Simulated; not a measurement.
Consider F-vacancy pair (F on one host O site, one O site vacant) in alpha quartz, charge state +1. Computed with PBE, PAW (plane waves to 420 eV).

Settings of the input:

Input for a build of the program from before 0.2:
```yaml
basis:
  ecutwfc: 420
  ecutrho_ratio: 4
  xc_grid: 2
kpoints:
  mp_grid: { grid: [1, 1, 1] }
hamiltonian:
  xc: pbe
  dispersion: none
  pseudopotentials: { kind: paw }
total_charge: 1
scf:
  occupations: { method: fermi_dirac, width: 0.01 }
  n_bands: 206
  lower_state_search: "off"
neb:
  images: 5
  f_tol: 0.05
  max_iterations: 50
  parallel_images: "off"
  order_check: false
```

End of the output, shortened:

```
SCF 241 converged in 9 iterations: F = -42250.169324 eV  dr2 = 1.72e-8
SCF 242 converged in 7 iterations: F = -42251.872070 eV  dr2 = 5.66e-8
NEB iter  48: max|band force component| = 2.668e0 eV/Å  barrier→ = 1.8946 eV  barrier← = 1.8946 eV  CI = image 4  Δτ_max = 0.1994 Å  (40 SCF iters)
SCF 243 converged in 7 iterations: F = -42252.023631 eV  dr2 = 4.65e-8
SCF 244 converged in 9 iterations: F = -42251.539048 eV  dr2 = 5.01e-9
SCF 245 converged in 9 iterations: F = -42249.828087 eV  dr2 = 7.20e-8
SCF 246 converged in 9 iterations: F = -42250.535131 eV  dr2 = 6.89e-9
SCF 247 converged in 7 iterations: F = -42251.919576 eV  dr2 = 5.75e-8
NEB iter  49: max|band force component| = 4.577e0 eV/Å  barrier→ = 2.2358 eV  barrier← = 2.2358 eV  CI = image 3  Δτ_max = 0.2000 Å  (41 SCF iters)
SCF 248 converged in 7 iterations: F = -42252.039896 eV  dr2 = 4.12e-8
SCF 249 converged in 8 iterations: F = -42251.767903 eV  dr2 = 5.68e-8
SCF 250 converged in 9 iterations: F = -42250.272978 eV  dr2 = 2.48e-8
SCF 251 converged in 8 iterations: F = -42250.133927 eV  dr2 = 8.74e-8
SCF 252 converged in 7 iterations: F = -42251.877646 eV  dr2 = 4.65e-8
NEB iter  50: max|band force component| = 2.783e0 eV/Å  barrier→ = 1.9300 eV  barrier← = 1.9300 eV  CI = image 4  Δτ_max = 0.1997 Å  (39 SCF iters)
Free energy (F): -42251.877646 eV
Harris-Foulkes:  -42251.877646 eV  (|F-HF|=4.45e-8)
Internal energy: -42251.877646 eV  (E = F + TS)
E sigma→0 (E₀):  -42251.877646 eV
Fermi energy:    4.684817 eV
  max |Σ_I F_I| component: 7.90e-5 eV/Å
  band table: 206 bands, the self-consistency loop's own, not solved further and not probed for missing levels
```

Question: The run ended here. Did the program accept it as a result?

Answer: No. It said: NEB band did not converge after 50 iterations: max|band force component| = 2.78e0 eV/Å (threshold 5.0e-2); raise `neb.max_iterations` in a new run, which can start from the last band evaluated (`neb.initial_path`, with `crystal.atoms` and `neb.final_atoms` set to its first and last images), add images, or start from endpoints closer to local minima.
